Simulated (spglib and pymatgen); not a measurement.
Space group C2/c (No. 15); a = 5.1307 Å, b = 13.7582 Å, c = 9.4626 Å, α = γ = 90.00°, β = 90.31°

```json
[
 {"atom": "Ti", "site": "4e", "symmetry": "2", "x": "0.0000", "y": "0.5875", "z": "0.2500"},
 {"atom": "Ti", "site": "4d", "symmetry": "-1", "x": "0.2500", "y": "0.2500", "z": "0.5000"},
 {"atom": "S", "site": "8f", "symmetry": "1", "x": "0.2514", "y": "0.3920", "z": "0.0681"},
 {"atom": "O", "site": "8f", "symmetry": "1", "x": "0.0105", "y": "0.1516", "z": "0.5858"},
 {"atom": "O", "site": "8f", "symmetry": "1", "x": "0.2736", "y": "0.0691", "z": "0.0768"},
 {"atom": "O", "site": "8f", "symmetry": "1", "x": "0.2237", "y": "0.4684", "z": "0.1713"},
 {"atom": "O", "site": "8f", "symmetry": "1", "x": "0.2972", "y": "0.1705", "z": "0.3430"},
 {"atom": "O", "site": "8f", "symmetry": "1", "x": "0.0536", "y": "0.3150", "z": "0.0916"}
]
```

**Question.** List the spots of the zero-order Laue zone for the beam along [101].

**Answer.** one of each Friedel pair, out to 0.69 1/Å (kinematic intensities, thin crystal, no double diffraction; above 0.5 % of the strongest):

| hkl | g (1/Å) | d (Å) | I (%) |
|---|---|---|---|
| 020 | 0.145 | 6.879 | 1.0 |
| 1 1 -1 | 0.233 | 4.295 | 3.1 |
| 1 -1 -1 | 0.233 | 4.295 | 3.1 |
| 040 | 0.291 | 3.440 | 14 |
| 1 3 -1 | 0.311 | 3.219 | 100 |
| 1 -3 -1 | 0.311 | 3.219 | 100 |
| 060 | 0.436 | 2.293 | 4.5 |
| 2 0 -2 | 0.442 | 2.260 | 4.0 |
| 2 2 -2 | 0.466 | 2.147 | 0.8 |
| 2 -2 -2 | 0.466 | 2.147 | 0.8 |
| 1 7 -1 | 0.555 | 1.802 | 1.9 |
| 1 -7 -1 | 0.555 | 1.802 | 1.9 |
| 2 6 -2 | 0.621 | 1.610 | 39 |
| 2 -6 -2 | 0.621 | 1.610 | 39 |
| 1 9 -1 | 0.691 | 1.448 | 4.3 |
| 1 -9 -1 | 0.691 | 1.448 | 4.3 |

The structure is the DFT-relaxed one (GGA, GGA+U or r2SCAN) of Materials Project entry mp-505270. By spglib and pymatgen, symprec 0.01 Å.
